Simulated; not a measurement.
# Li on Ru(0001): change of the work function, part 2 of 2

How does Li on the hcp site change the work function of Ru(0001) as the layer fills?

Plane-wave DFT, PBE, built-in PAW.

So far, work function, upper face (eV): step 2 (the clean slab) 5.03; step 3 (17 atoms, coverage 0.25 ML, cell 2x2) 2.35; step 4 (18 atoms, coverage 0.5 ML, cell 2x2) 2.32; step 5 (5 atoms, coverage 1 ML, cell 1x1) 3.70.

## (7) The slab at 0.25 ML, atoms frozen

This step: plane-wave DFT, PBE, built-in PAW.

System of this step: Li/Ru(0001). The cell holds 17 atoms: 16 Ru and 1 Li. Its edges and angles: a = 5.400 Å, b = 5.400 Å, c = 26.795 Å, α = 90.0°, β = 90.0°, γ = 60.0°. Vacuum lies along c.

To see where the charge goes, the covered slab, the bare substrate and the adsorbate layer are each run at the same frozen positions and on the same grid.

File input.yaml:

```yaml
crystal:
  lattice:
    - [5.4, 0.0, 0.0]
    - [2.7, 4.6765371804, 0.0]
    - [0.0, 0.0, 26.795282744]
  atoms:
    - { symbol: Ru, position: [0.3333333333, 0.3333333333, 0.3358800161] }
    - { symbol: Ru, position: [0.0, 0.0, 0.415685108] }
    - { symbol: Ru, position: [0.3333333333, 0.3333333333, 0.4966375449] }
    - { symbol: Ru, position: [0.0, 0.0, 0.5749216052] }
    - { symbol: Ru, position: [0.3333333333, 0.8333333333, 0.3358800161] }
    - { symbol: Ru, position: [0.0, 0.5, 0.415685108] }
    - { symbol: Ru, position: [0.3326079266, 0.8336960367, 0.4959150693] }
    - { symbol: Ru, position: [-0.0051672448, 0.5025836224, 0.5740617852] }
    - { symbol: Ru, position: [0.8333333333, 0.3333333333, 0.3358800161] }
    - { symbol: Ru, position: [0.5, 0.0, 0.415685108] }
    - { symbol: Ru, position: [0.8336960367, 0.3326079266, 0.4959150693] }
    - { symbol: Ru, position: [0.5025836224, -0.0051672448, 0.5740617852] }
    - { symbol: Ru, position: [0.8333333333, 0.8333333333, 0.3358800161] }
    - { symbol: Ru, position: [0.5, 0.5, 0.415685108] }
    - { symbol: Ru, position: [0.8336960367, 0.8336960367, 0.4959150693] }
    - { symbol: Ru, position: [0.5025836224, 0.5025836224, 0.5740617852] }
    - { symbol: Li, position: [0.3333333333, 0.3333333333, 0.6550154722] }
kpoints:
  mp_grid: { grid: [7, 7, 1] }
hamiltonian:
  xc: pbe
scf:
  occupations: { method: fermi_dirac, width: 0.1 }
  convergence: { dr2_threshold: 1.0e-08 }
efield:
  axis: 3
  dipole_correction: true
  ramp_position: 0.97
  ramp_width: 0.06
output:
  write_potential: true
  write_density: true
  volumetric_format: npy
```

Run with:

```sh
> dft run input.yaml --threads 4 --pin off --max-ram 12288MiB --backend cpu --events-out ev --progress --plain --runs-dir out
```

Elapsed: 35 s, on 4 threads of Arm Neoverse V2, shared host; peak memory 2.4 GiB; 2.2 min of CPU time.

This step gave:

- energy at zero smearing: -94256.1380 eV
- work function, upper face: 2.354 eV
- work function, lower face: 5.074 eV
- dipole along the normal: 0.3795 e·Å
- step between the vacuum levels: -2.719 eV

The work function of the upper face is 2.35 eV.

## (8) The substrate of the 0.25 ML cell alone

System of this step: Li/Ru(0001), substrate alone, atoms held. The cell holds 16 atoms: 16 Ru. Its edges and angles: a = 5.400 Å, b = 5.400 Å, c = 26.795 Å, α = 90.0°, β = 90.0°, γ = 60.0°. Vacuum lies along c.

The second part, atoms unmoved.

Edit input.yaml of step 7 so:

```diff
@@ -22,3 +22,2 @@
     - { symbol: Ru, position: [0.5025836224, 0.5025836224, 0.5740617852] }
-    - { symbol: Li, position: [0.3333333333, 0.3333333333, 0.6550154722] }
 kpoints:
```

Run time: 32 s. Hardware: 4 threads; peak memory 2.4 GiB.

This step gave:

```yaml
energy_at_zero_smearing: -94050.5546 eV
work_function_upper_face: 5.052 eV
work_function_lower_face: 5.078 eV
dipole_along_the_normal: 0.003642 e·Å
step_between_the_vacuum_levels: -0.02613 eV
```

The work function of the upper face is 5.05 eV.

## (9) The adsorbate layer of the 0.25 ML cell alone

System of this step: Li/Ru(0001), adsorbate layer alone, atoms held. The cell holds 1 atom: 1 Li. Its edges and angles: a = 5.400 Å, b = 5.400 Å, c = 26.795 Å, α = 90.0°, β = 90.0°, γ = 60.0°. Vacuum lies along c.

The third part; a free layer of atoms may carry a moment, so spin is on.

input.yaml, the sections that differ from step 8:

```yaml
crystal:
  lattice:
    - [5.4, 0.0, 0.0]
    - [2.7, 4.6765371804, 0.0]
    - [0.0, 0.0, 26.795282744]
  atoms:
    - { symbol: Li, position: [0.3333333333, 0.3333333333, 0.6550154722], spin: 1.0 }
magnetization:
  spin_polarized: true
# kpoints, hamiltonian, scf, efield, output: as in step 8
```

It took 4.5 s on 4 threads; peak memory 0.71 GiB.

Numbers from this step:

```
energy at zero smearing   : -203.2780 eV
work function, upper face : 3.010 eV
dipole along the normal   : 2.87e-6 e·Å
```

At this spacing and smearing the free layer keeps no moment.

## (10) Where the charge went at 0.25 ML

This step: plane-wave DFT, PBE, built-in PAW; density difference on adsorption.

The densities of the parts are taken from that of the whole and averaged over planes; the first moment of what is left gives the step in the potential.

This step gave:

- largest charge moved: 0.009674 e/Å²
- potential step from the moved charge: -2.694 eV

The electron density difference oscillates, so the rows of the table below give means over windows of 0.5 Å about each position, cut where the curve ends. Its maxima inside the range that stand out by 2 % of the span (Å: e/Å³): 9.08: 3.6e-4, 12.80: 0.00181, 13.70: 0.00157, 15.33: 0.00134, 16.67: 0.0156. Its minima: 8.63: -3.5e-4, 11.31: -3.2e-4, 13.25: -0.00306, 15.04: -0.00528, 15.78: -0.00972, 18.46: -0.00600.

Planar mean, whole system less its parts. Table of electron density difference by z; means over each step:

z (Å), electron density difference (e/Å³) and a bar from the least value:
```
      4.5     0.0000 #########
      5.0     0.0000 #########
      5.5     0.0000 #########
      6.0     0.0000 #########
      6.5     0.0000 #########
      7.0     0.0000 #########
      7.5     0.0000 #########
      8.0     0.0001 #########
      8.5    -0.0002 ########
      9.0     0.0002 #########
      9.5    -0.0001 #########
     10.0     0.0000 #########
     10.5    -0.0001 #########
     11.0    -0.0001 #########
     11.5    -0.0001 #########
     12.0    -0.0002 ########
     12.5     0.0004 #########
     13.0     0.0002 #########
     13.5    -0.0004 ########
     14.0     0.0002 #########
     14.5    -0.0005 ########
     15.0    -0.0031 ####
     15.5    -0.0029 ####
     16.0    -0.0007 ########
     16.5     0.0141 ##############################
     17.0     0.0107 #########################
     17.5     0.0016 ###########
     18.0    -0.0036 ###
     18.5    -0.0058 
     19.0    -0.0046 ##
     19.5    -0.0027 #####
     20.0    -0.0014 #######
     20.5    -0.0006 ########
     21.0    -0.0003 ########
     21.5    -0.0001 #########
     22.0     0.0000 #########
     22.5     0.0000 #########
     23.0     0.0000 #########
     23.5     0.0000 #########
     24.0     0.0000 #########
```

Planar mean, whole system less its parts. Table of electrons moved below z by z:

z (Å), electrons moved below z (e/Å²) and a bar from the least value:
```
        4    0.00000 ###########
        5    0.00000 ###########
        6   -0.00001 ###########
        7   -0.00003 ###########
        8    0.00002 ###########
        9    0.00002 ###########
       10    0.00003 ###########
       11   -0.00001 ###########
       12   -0.00015 ##########
       13    0.00039 ############
       14    0.00004 ###########
       15   -0.00126 ########
       16   -0.00480 
       17    0.00751 ###########################
       18    0.00870 ##############################
       19    0.00328 ##################
       20    0.00072 ############
       21    0.00013 ###########
       22    0.00002 ###########
       23    0.00000 ###########
       24    0.00000 ###########
```

## (11) The same run with other settings

This step: plane-wave DFT, PBE, built-in PAW.

System of this step: Li/Ru(0001). The cell holds 5 atoms: 4 Ru and 1 Li. Cell: a = 2.700 Å, b = 2.700 Å, c = 26.795 Å, α = 90.0°, β = 90.0°, γ = 60.0°. Vacuum lies along c.

A run with a changed input: it repeats the earlier run at 1 ML with basis.ecutwfc to 51.4 Ry, kpoints.mp_grid.grid from [13, 13, 1] to [6, 6, 1] and scf.algorithm to direct_min.

File input.yaml:

```yaml
crystal:
  lattice:
    - [2.7, 0.0, 0.0]
    - [1.35, 2.3382685902, 0.0]
    - [0.0, 0.0, 26.795282744]
  atoms:
    - { symbol: Ru, position: [0.6666666667, 0.6666666667, 0.3358800161] }
    - { symbol: Ru, position: [0.0, 0.0, 0.415685108] }
    - { symbol: Ru, position: [0.6666666667, 0.6666666667, 0.4962675037] }
    - { symbol: Ru, position: [0.0, 0.0, 0.5738770942] }
    - { symbol: Li, position: [0.6666666667, 0.6666666667, 0.6641199839] }
kpoints:
  mp_grid: { grid: [6, 6, 1] }
hamiltonian:
  xc: pbe
scf:
  occupations: { method: fermi_dirac, width: 0.1 }
  convergence: { dr2_threshold: 1.0e-08 }
  algorithm: direct_min
efield:
  axis: 3
  dipole_correction: true
  ramp_position: 0.97
  ramp_width: 0.06
relax:
  f_tol: 0.02
  max_steps: 60
  constraints: [{ sites: [0, 1] }]
output:
  bader: true
  write_potential: true
  write_density: true
  volumetric_format: npy
basis:
  ecutwfc: "51.4 Ry"
```

The job ended after 60 s (4 threads; peak memory 0.71 GiB).

| quantity | this run | earlier run | difference |
| --- | --- | --- | --- |
| work function, upper face (eV) | 3.657 | 3.700 | -0.043 |
| work function, lower face (eV) | 5.049 | 5.078 | -0.030 |
| dipole along the normal (e·Å) | 0.04856 | 0.04809 | 4.7e-4 |

What moves beyond 0.01 in its unit (for the dipole 0.5 % and 5e-5 e·Å): work function, upper face (-0.0431 eV), work function, lower face (-0.0296 eV) and dipole along the normal (+0.000475 e·Å).

The change shows in the results, which are not taken further.

## (12) Varying the input

System of this step: Ru(0001). The cell holds 4 atoms: 4 Ru. Cell: a = 2.700 Å, b = 2.700 Å, c = 24.415 Å, α = 90.0°, β = 90.0°, γ = 60.0°. Vacuum lies along c.

Another changed input: it repeats the earlier run at 0 ML with scf.convergence.dr2_threshold from 1e-08 to 0.0001.

input.yaml, the sections that differ from step 11:

```yaml
crystal:
  lattice:
    - [2.7, 0.0, 0.0]
    - [1.35, 2.3382685902, 0.0]
    - [0.0, 0.0, 24.4152]
  atoms:
    - { symbol: Ru, position: [0.6666666667, 0.6666666667, 0.3686228251] }
    - { symbol: Ru, position: [0.0, 0.0, 0.4562076084] }
    - { symbol: Ru, position: [0.6666666667, 0.6666666667, 0.5437923916] }
    - { symbol: Ru, position: [0.0, 0.0, 0.6313771749] }
kpoints:
  mp_grid: { grid: [13, 13, 1] }
scf:
  occupations: { method: fermi_dirac, width: 0.1 }
  convergence: { dr2_threshold: 0.0001 }
output:
  write_potential: true
  write_density: true
  volumetric_format: npy
# hamiltonian, efield, relax: as in step 11
# basis: removed
```

Elapsed: 8.4 s, on 4 threads; peak memory 0.45 GiB; 32 s of CPU time.

| quantity | this run | earlier run | difference |
| --- | --- | --- | --- |
| work function, upper face (eV) | 5.016 | 5.030 | -0.013 |
| work function, lower face (eV) | 5.075 | 5.061 | 0.014 |
| dipole along the normal (e·Å) | 0.002028 | 0.001092 | 9.4e-4 |

What moves beyond 0.01 in its unit (for the dipole 0.5 % and 5e-5 e·Å): dipole along the normal (+0.000936 e·Å), work function, lower face (+0.0136 eV) and work function, upper face (-0.0133 eV).

The change shows in the results, which are not taken further.

## (13) What came out

| Item | Value |
| --- | --- |
| work function of the clean face | 5.03 eV |
| work function at 0.25 ML | 2.35 eV |
| work function at 0.5 ML | 2.32 eV |
| work function at 1 ML | 3.70 eV |
| dipole per adsorbate at 0.25 ML, positive end outwards | 1.80 D |
| step of the potential from the moved charge at 0.25 ML, upper less lower side, atoms held | -2.69 eV |

Li lowers the work function of Ru(0001) at the lowest coverage, by 2.68 eV: the adsorbate layer has its positive end outwards. The dipole per adsorbate falls from 1.80 to 0.23 D as the layer fills. Neighbouring dipoles depolarise each other, and heights and bonding change with coverage too. The work function passes a minimum near 0.5 ML among the coverages run and rises again. The slab has 4 layers, at the tabulated experimental lattice constant, one starting site was run, and quantum-size effects of a slab this thin can reach one or two tenths of an eV.

[Logs are printed without paths, hosts, clocks, repeated set-up lines and the standing remarks that a program may print on its own settings, such as how far it seeks lower states.]

[Hosts, paths, dates, database ids (printed as entryN), source tags and the programs' standing remarks are cut or masked in the printed files.]

[Maps of the electrostatic potential energy from the program leave out the sawtooth potential of an applied field or a dipole correction, so their vacuum need not be flat; planar profiles and work functions include it.]
